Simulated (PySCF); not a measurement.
Sb(F)(TeH)2 (FH₂SbTe₂), SMILES [F][Sb]([TeH])[TeH].

Geometry optimised at B3LYP-D3(BJ)/def2-SVP. The def2 effective core potentials stand for the cores of Sb, Te; spin–orbit coupling is left out.

Calculation: PySCF with PBE/def2-TZVP.

The molecule is in vacuum.

* **total energy**: -877.37250 hartree
* **highest occupied level**: -5.66 eV
* **lowest empty level**: -2.66 eV
* **orbital gap**: 3.00 eV
* **dipole moment**: 2.21 D
* **quadrupole, principal values (traceless, Buckingham form, about the centre of nuclear charge)**: -14.00, 5.99, 8.01 D·Å
* **mean static polarisability**: 127.9 bohr³ (18.96 Å³)
* **polarisability, principal values**: 83.9, 125.3, 174.6 bohr³
